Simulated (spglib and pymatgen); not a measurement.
```cif
data_Bi4I4O16
_chemical_formula_sum 'Bi4 I4 O16'
_space_group_name_H-M_alt 'Pca21'
_space_group_IT_number 29
_space_group_name_Hall 'P 2c -2ac'
_cell_length_a 5.64110
_cell_length_b 11.06810
_cell_length_c 5.71234
_cell_angle_alpha 90.000
_cell_angle_beta 90.000
_cell_angle_gamma 90.000
loop_
_space_group_symop_operation_xyz
  'x, y, z'
  '-x, -y, z+1/2'
  '-x+1/2, y, z+1/2'
  'x+1/2, -y, z'
loop_
_atom_site_label
_atom_site_type_symbol
_atom_site_symmetry_multiplicity
_atom_site_Wyckoff_symbol
_atom_site_fract_x
_atom_site_fract_y
_atom_site_fract_z
_atom_site_occupancy
Bi1 Bi 4 a 0.48321 0.10971 0.30749 1
I1 I 4 a 0.00264 0.36674 0.33031 1
O1 O 4 a 0.24042 0.00018 0.07014 1
O2 O 4 a 0.12113 0.21967 0.42375 1
O3 O 4 a 0.34694 0.70365 0.08394 1
O4 O 4 a 0.25444 0.43122 0.17277 1
```

Q: List the strongest reflections for neutron radiation (λ = 1.5401 Å).

A: Simulated powder pattern, neutron, λ = 1.5401 Å (kinematic, ideal powder, no thermal factors, coherent scattering alone; the 30 strongest lines at most, above 1 %, up to 2θ = 90°):

```json
[
 {"2θ (°)": "7.98", "d (Å)": "11.068", "I/Imax (%)": "16", "hkl": "(010)"},
 {"2θ (°)": "27.42", "d (Å)": "3.249", "I/Imax (%)": "100", "hkl": "(121)"},
 {"2θ (°)": "32.94", "d (Å)": "2.716", "I/Imax (%)": "24", "hkl": "(131)"},
 {"2θ (°)": "35.32", "d (Å)": "2.538", "I/Imax (%)": "14", "hkl": "(022)"},
 {"2θ (°)": "35.45", "d (Å)": "2.529", "I/Imax (%)": "15", "hkl": "(201)"},
 {"2θ (°)": "36.12", "d (Å)": "2.484", "I/Imax (%)": "29", "hkl": "(140)"},
 {"2θ (°)": "39.12", "d (Å)": "2.300", "I/Imax (%)": "28", "hkl": "(221)"},
 {"2θ (°)": "39.87", "d (Å)": "2.258", "I/Imax (%)": "17", "hkl": "(032)"},
 {"2θ (°)": "43.09", "d (Å)": "2.097", "I/Imax (%)": "29", "hkl": "(132)"},
 {"2θ (°)": "45.13", "d (Å)": "2.007", "I/Imax (%)": "69", "hkl": "(202)"},
 {"2θ (°)": "45.60", "d (Å)": "1.987", "I/Imax (%)": "50", "hkl": "(042)"},
 {"2θ (°)": "45.89", "d (Å)": "1.975", "I/Imax (%)": "40", "hkl": "(240)"},
 {"2θ (°)": "45.90", "d (Å)": "1.975", "I/Imax (%)": "21", "hkl": "(212)"},
 {"2θ (°)": "51.25", "d (Å)": "1.781", "I/Imax (%)": "19", "hkl": "(113)"},
 {"2θ (°)": "52.49", "d (Å)": "1.741", "I/Imax (%)": "14", "hkl": "(250)"},
 {"2θ (°)": "53.35", "d (Å)": "1.715", "I/Imax (%)": "34", "hkl": "(123)"},
 {"2θ (°)": "53.88", "d (Å)": "1.700", "I/Imax (%)": "39", "hkl": "(321)"},
 {"2θ (°)": "54.70", "d (Å)": "1.676", "I/Imax (%)": "45", "hkl": "(161)"},
 {"2θ (°)": "67.65", "d (Å)": "1.383", "I/Imax (%)": "31", "hkl": "(072)"},
 {"2θ (°)": "67.88", "d (Å)": "1.379", "I/Imax (%)": "20", "hkl": "(270)"},
 {"2θ (°)": "68.59", "d (Å)": "1.367", "I/Imax (%)": "24", "hkl": "(420)"},
 {"2θ (°)": "72.62", "d (Å)": "1.300", "I/Imax (%)": "20", "hkl": "(323)"},
 {"2θ (°)": "73.31", "d (Å)": "1.290", "I/Imax (%)": "15", "hkl": "(163)"},
 {"2θ (°)": "73.76", "d (Å)": "1.283", "I/Imax (%)": "17", "hkl": "(361)"},
 {"2θ (°)": "75.50", "d (Å)": "1.258", "I/Imax (%)": "13", "hkl": "(333)"},
 {"2θ (°)": "83.42", "d (Å)": "1.157", "I/Imax (%)": "40", "hkl": "(244)"},
 {"2θ (°)": "84.06", "d (Å)": "1.150", "I/Imax (%)": "30", "hkl": "(442)"},
 {"2θ (°)": "85.07", "d (Å)": "1.139", "I/Imax (%)": "22", "hkl": "(282)"},
 {"2θ (°)": "89.07", "d (Å)": "1.098", "I/Imax (%)": "32", "hkl": "(452)"},
 {"2θ (°)": "89.12", "d (Å)": "1.097", "I/Imax (%)": "23", "hkl": "(125)"}
]
```

Structure: Materials Project mp-1191266, relaxed with DFT. (spglib and pymatgen; tolerance 0.01 Å.)
